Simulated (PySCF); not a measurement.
Gas-phase reaction: BH₂F + F = BF₂ + H₂

Method: PySCF energies plus ideal-gas RRHO corrections (1 bar). † marks an energy on the PBE0/def2-TZVP geometry and frequencies. CCSD(T) freezes the core. Open shells (unrestricted): F (multiplicity 2), BF₂ (multiplicity 2); the rest are closed-shell singlets. Spin-orbit splitting is ignored; it lowers the true energy and changes the entropy of F. BH₂F: computed as isolated molecules; such fragments, hydroxides, amides, oligomers or adducts are transient or little studied in the gas. CCSD(T) isn't extrapolated to the basis-set limit.

CCSD(T)/def2-SVP† gives ΔH°(298 K) = -242 kJ.

### Question
What do ωB97M-V/def2-TZVP†, BLYP/def2-TZVP†, PBE/def2-TZVP† give?

### Answer
ωB97M-V/def2-TZVP†: -259 kJ; BLYP/def2-TZVP†: -285 kJ; PBE/def2-TZVP†: -295 kJ. For scale, ΔH°(298 K) is -242 kJ at this level, -259 kJ at ωB97M-V/def2-TZVP†, and runs from -346 to -102 kJ over the 20 levels computed.
